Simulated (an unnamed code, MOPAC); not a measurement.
Gas-phase reaction in SMILES: CC(C)([SiH3])C [tert-butylsilane] + 3 C (CH4) -> 3 CC (C2H6) + C[SiH3] (CH6Si) [methylsilane]

Wanted: bond separation energy (enthalpy at 298 K), in kcal/mol. Conventions: no spin-orbit coupling; frozen cores in correlated levels; no dispersion term unless named; non-relativistic; LANL2DZ with its own core potentials from Na on. CBS(X,Y): correlation extrapolated as X^-3; Hartree-Fock from the larger set. [CCSD(T)-MP2]/basis is that difference in the basis named. First-principles rows: single points at B3LYP-D3(BJ) geometries (unnamed code), with unscaled harmonic terms from B3LYP/6-31G* (unnamed code) at its own minima. Semi-empirical rows: MOPAC heats of formation at their own minima for 298 K.

```csv
species,coefficient,"E at B3LYP/LANL2DZ (unnamed code), Eh","E at wB97X-V/def2-TZVPD (unnamed code), Eh","H(298 K) - E, kcal/mol","heat of formation at MNDO (MOPAC), kcal/mol"
CC(C)(C)[SiH3],-1,-163.49918,-449.11843,97.76,-26.17
C (CH4),-3,-40.51439,-40.51531,30.76,-11.96
CC (C2H6),+3,-79.81861,-79.82947,49.98,-19.75
C[SiH3] (CH6Si),+1,-45.58828,-331.17157,41.77,-14.04
```

Coupled cluster (unnamed code) is a level with limits of its own, used here on species with T1 under 0.025 (0.045 for open shells) and stable references: RI-MP2/CBS(cc-pV(T+d)Z,cc-pV(Q+d)Z)+[CCSD(T)-MP2]/cc-pV(T+d)Z. Value to compare with, RI-MP2/CBS(cc-pV(T+d)Z,cc-pV(Q+d)Z)+[CCSD(T)-MP2]/cc-pV(T+d)Z (unnamed code): 5.9 kcal/mol. 1 Eh = 627.5095 kcal/mol.

Problem. Work the quantity out at each level, and compare with RI-MP2/CBS(cc-pV(T+d)Z,cc-pV(Q+d)Z)+[CCSD(T)-MP2]/cc-pV(T+d)Z (unnamed code).

Solution. 
- B3LYP/LANL2DZ: the sum of coefficient times E is -0.00176 Eh, or -1.10 kcal/mol; the thermal terms add 1.67. Result: 0.6 kcal/mol. Its difference against RI-MP2/CBS(cc-pV(T+d)Z,cc-pV(Q+d)Z)+[CCSD(T)-MP2]/cc-pV(T+d)Z (unnamed code) is -5.3 kcal/mol.
- wB97X-V/def2-TZVPD: the sum of coefficient times E is 0.00438 Eh, or 2.75 kcal/mol; the thermal terms add 1.67. Result: 4.4 kcal/mol. Its difference against RI-MP2/CBS(cc-pV(T+d)Z,cc-pV(Q+d)Z)+[CCSD(T)-MP2]/cc-pV(T+d)Z (unnamed code) is -1.5 kcal/mol.
- MNDO: the sum of coefficient times heat of formation is -11.24 kcal/mol; it needs no thermal term. Its difference against RI-MP2/CBS(cc-pV(T+d)Z,cc-pV(Q+d)Z)+[CCSD(T)-MP2]/cc-pV(T+d)Z (unnamed code) is -17.1 kcal/mol.
